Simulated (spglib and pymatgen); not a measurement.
```cif
data_La4Na4O20Ti6
_chemical_formula_sum 'Na4 La4 Ti6 O20'
_space_group_name_H-M_alt 'I4/mmm'
_space_group_IT_number 139
_space_group_name_Hall '-I 4 2'
_cell_length_a 3.87136
_cell_length_b 3.87136
_cell_length_c 28.87842
_cell_angle_alpha 90.000
_cell_angle_beta 90.000
_cell_angle_gamma 90.000
loop_
_atom_site_label
_atom_site_type_symbol
_atom_site_symmetry_multiplicity
_atom_site_Wyckoff_symbol
_atom_site_fract_x
_atom_site_fract_y
_atom_site_fract_z
_atom_site_occupancy
Na1 Na 4 e 0.00000 0.00000 0.28820 1
La1 La 4 e 0.00000 0.00000 0.42470 1
Ti1 Ti 4 e 0.00000 0.00000 0.14780 1
Ti2 Ti 2 a 0.00000 0.00000 0.00000 1
O1 O 8 g 0.00000 0.50000 0.13320 1
O2 O 4 e 0.00000 0.00000 0.20860 1
O3 O 4 c 0.00000 0.50000 0.00000 1
O4 O 4 e 0.00000 0.00000 0.06730 1
```

Q: List the strongest reflections for neutron radiation (λ = 1.5401 Å).

A: Simulated powder pattern, neutron, λ = 1.5401 Å (kinematic, ideal powder, no thermal factors, coherent scattering alone; the 30 strongest lines at most, above 1 %, up to 2θ = 90°):

| 2θ (°) | d (Å) | I/Imax (%) | hkl |
|---|---|---|---|
| 6.11 | 14.439 | 15 | (002) |
| 18.41 | 4.813 | 6.0 | (006) |
| 23.15 | 3.837 | 6.2 | (101) |
| 31.66 | 2.823 | 2.8 | (107) |
| 33.27 | 2.690 | 2.8 | (112) |
| 35.02 | 2.560 | 7.5 | (114) |
| 37.76 | 2.380 | 66 | (116) |
| 41.35 | 2.181 | 100 | (118) |
| 43.84 | 2.063 | 16 | (0 0 14) |
| 45.61 | 1.987 | 2.9 | (1 1 10) |
| 46.88 | 1.936 | 40 | (200) |
| 47.11 | 1.927 | 6.5 | (1 0 13) |
| 50.51 | 1.805 | 3.5 | (0 0 16) |
| 50.78 | 1.796 | 3.6 | (206) |
| 52.92 | 1.728 | 2.7 | (211) |
| 61.47 | 1.507 | 5.3 | (1 1 16) |
| 66.12 | 1.412 | 34 | (2 0 14) |
| 68.47 | 1.369 | 22 | (220) |
| 68.65 | 1.366 | 7.3 | (2 1 13) |
| 71.37 | 1.320 | 8.3 | (2 0 16) |
| 74.16 | 1.277 | 5.6 | (1 1 20) |
| 79.28 | 1.207 | 4.1 | (314) |
| 79.58 | 1.203 | 2.5 | (0 0 24) |
| 80.94 | 1.186 | 41 | (316) |
| 81.17 | 1.184 | 35 | (1 1 22) |
| 83.24 | 1.159 | 71 | (318) |
| 83.42 | 1.157 | 5.1 | (2 0 20) |
| 84.94 | 1.140 | 25 | (2 2 14) |
| 87.28 | 1.116 | 2.8 | (3 0 13) |
| 89.83 | 1.091 | 6.5 | (2 2 16) |

Structure: Materials Project mp-6144, relaxed with DFT. By spglib and pymatgen, symprec 0.01 Å.
